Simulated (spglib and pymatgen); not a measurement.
## Zn$_{3}$Ag(AsO$_{4}$)$_{3}$ in C2/c

Space group C2/c (No. 15); a = 11.8988 Å, b = 12.8658 Å, c = 6.9086 Å, α = γ = 90.00°, β = 113.22°

```csv
atom,site,symmetry,x,y,z
Zn,4e,2,0.0000,0.7168,0.2500
Zn,8f,1,0.2098,0.1621,0.6206
Ag,4e,2,0.0000,0.0072,0.2500
As,4e,2,0.0000,0.3079,0.2500
As,8f,1,0.2275,0.1170,0.1148
O,8f,1,0.1395,0.0002,0.5848
O,8f,1,0.3761,0.0968,0.1636
O,8f,1,0.1187,0.3886,0.2654
O,8f,1,0.3493,0.3261,0.1307
O,8f,1,0.2076,0.1852,0.3137
O,8f,1,0.0378,0.2318,0.4770
```

### Question
How many optical modes are there at Γ, of which symmetry, and which show in IR and Raman spectra?

### Answer
Point group 2/m, 38 atoms in the primitive cell, 114 modes. Γ = 27Ag + 30Bg + 27Au + 30Bu. Acoustic: Au + 2Bu. IR active: 26Au + 28Bu. Raman active: 27Ag + 30Bg. Silent: none. (Labels as in phonopy's character tables, standard setting.)

Coordinates from mp-1197075 of the Materials Project (computed, not measured). By spglib and pymatgen, symprec 0.01 Å.
